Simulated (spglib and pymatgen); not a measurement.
```
CELL_PARAMETERS angstrom
      0.00000     5.07299     5.13706
      4.97257     0.00000     5.13706
      4.97257     5.07299     0.00000
ATOMIC_POSITIONS crystal
  Ag 0.49960 0.99580 0.50040
  Ag 0.99580 0.49960 0.00420
  Ag 0.49870 0.49870 0.00130
  Ag 0.99870 0.99870 0.50130
  Ag 0.50020 0.00260 0.99740
  Ag 0.00260 0.50020 0.49980
  Hg 0.00100 0.00100 0.99900
  N  0.47270 0.47270 0.52730
  O  0.57540 0.14320 0.14340
  O  0.14320 0.57540 0.13800
  O  0.86200 0.85660 0.85680
  O  0.85660 0.86200 0.42460
  O  0.13600 0.14200 0.14780
  O  0.14200 0.13600 0.57420
  O  0.42580 0.85220 0.85800
  O  0.85220 0.42580 0.86400
  O  0.42400 0.64140 0.35860
  O  0.64140 0.42400 0.57600
  O  0.34890 0.34890 0.65110
```

Problem. Compute the reciprocal basis b1, b2, b3 (a_i·b_j = 2π δ_ij).

Solution. rows in 1/Å:
```
-0.6318   0.6193   0.6116
 0.6318  -0.6193   0.6116
 0.6318   0.6193  -0.6116
```

Zone volume 0.9571 Å⁻³.

Problem. How many irreducible k-points remain of a Γ-centred 4×4×4 mesh, with time reversal?

Solution. 18 of 64.

The structure is the DFT-relaxed one (GGA, GGA+U or r2SCAN) of Materials Project entry mp-1229201. Worked out with spglib and pymatgen to 0.01 Å.
